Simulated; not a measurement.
A set of related cells and their volume per atom.

Cell A: Si(CN2)2 (Pn-3m), 14 atoms in the cell; this is a cell whose start was taken from, or built on, an entry of a structure database, and that this text hasn't matched to a measured one, k-point mesh 6×6×6 on the run's own vectors.
```yaml
crystal:
  lattice:
    - [6.68481, 0.00000, 0.00000]
    - [0.00000, 6.68481, 0.00000]
    - [0.00000, 0.00000, 6.68481]
  atoms:
    - { symbol: Si, position: [0.50000, 0.50000, 0.50000] }
    - { symbol: Si, position: [0.00000, 0.00000, 0.00000] }
    - { symbol: C, position: [0.75000, 0.25000, 0.25000] }
    - { symbol: C, position: [0.25000, 0.25000, 0.75000] }
    - { symbol: C, position: [0.25000, 0.75000, 0.25000] }
    - { symbol: C, position: [0.75000, 0.75000, 0.75000] }
    - { symbol: N, position: [0.14561, 0.85439, 0.14561] }
    - { symbol: N, position: [0.64561, 0.64561, 0.64561] }
    - { symbol: N, position: [0.85439, 0.14561, 0.14561] }
    - { symbol: N, position: [0.35439, 0.35439, 0.64561] }
    - { symbol: N, position: [0.14561, 0.14561, 0.85439] }
    - { symbol: N, position: [0.64561, 0.35439, 0.35439] }
    - { symbol: N, position: [0.85439, 0.85439, 0.85439] }
    - { symbol: N, position: [0.35439, 0.64561, 0.35439] }
```

Cell B: Si(CN2)2 (spinel, Fd-3m), 14 atoms in the cell; this is a structure built by hand that this text hasn't matched to a measured one, k-point mesh 8×8×8 on the run's own vectors.
```xyz
14
Lattice="0.0000 3.6276 3.6276 3.6276 0.0000 3.6276 3.6276 3.6276 0.0000" Properties=species:S:1:pos:R:3 pbc="T T T"
C      0.9069     0.9069     0.9069
C      2.7207     0.9069     2.7207
C      2.7207     2.7207     0.9069
C      0.9069     2.7207     2.7207
Si     5.4414     5.4414     5.4414
Si     3.6276     3.6276     3.6276
N      2.6212     2.6212     2.6212
N      4.6340     2.6212     4.6340
N      4.6340     4.6340     2.6212
N      2.6212     4.6340     4.6340
N      6.4478     6.4478     6.4478
N      4.4350     6.4478     4.4350
N      4.4350     4.4350     6.4478
N      6.4478     4.4350     4.4350
```

Cell C: Si(CN2)2 (Imma), 14 atoms in the cell; this is a structure built by hand that this text hasn't matched to a measured one; metallic (partly filled levels) with PBE, k-point mesh 8×8×8 on the run's own vectors.
```
CELL_PARAMETERS angstrom
     -2.39512    -2.80947     3.94564
     -2.39512     2.80947     3.94564
     -4.79025     0.00000     0.00000
ATOMIC_POSITIONS crystal
  C  0.00000 0.50000 0.50000
  C  0.00000 0.50000 0.00000
  Si 0.00000 0.00000 0.00000
  Si 0.50000 0.50000 0.00000
  C  0.65526 0.15526 0.59474
  C  0.34474 0.84474 0.40526
  N  0.27895 0.77895 0.71716
  N  0.27895 0.77895 0.22495
  N  0.20404 0.32772 0.23412
  N  0.82772 0.70404 0.23412
  N  0.72105 0.22105 0.28284
  N  0.72105 0.22105 0.77505
  N  0.79596 0.67228 0.76588
  N  0.17228 0.29596 0.76588
```

Plane-wave PAW calculations with the program, its default PAW set. Each column's cells are at rest at that level. The structures are the rest points that the relaxations reached, not proven lowest. The meshes named are those of the closing points.

Values (Å³):

| system | PBE | r2SCAN (own geometry) |
|---|---|---|
| A | 21.34 | 20.92 |
| B | 6.82 | 6.72 |
| C | 7.59 | 7.35 |

With PBE the value is lowest for B and highest for A. With r2SCAN (own geometry) the value is lowest for B and highest for A.
